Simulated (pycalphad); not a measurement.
CALPHAD calculation (pycalphad, COST 507 light-alloy database (1999)), 1 atm. The database dates from 1999; later assessments differ in places, in temperatures and in the compounds included.

Al-19.87Zn-1.685Sn (wt.%): equilibrium cooling sequence

```
T (°C)              phases above              phases below
------  ------------------------  ------------------------
623.2                     LIQUID           FCC_A1 + LIQUID
243.5            FCC_A1 + LIQUID  FCC_A1 + HCP_ZN + LIQUID
197.4   FCC_A1 + HCP_ZN + LIQUID  BCT_A5 + FCC_A1 + HCP_ZN
```

Changes were sought between steps of 20 K, so a narrower field can be missed.

FCC_A1 is fcc; HCP_ZN is hcp (Zn); BCT_A5 is bct (Sn).
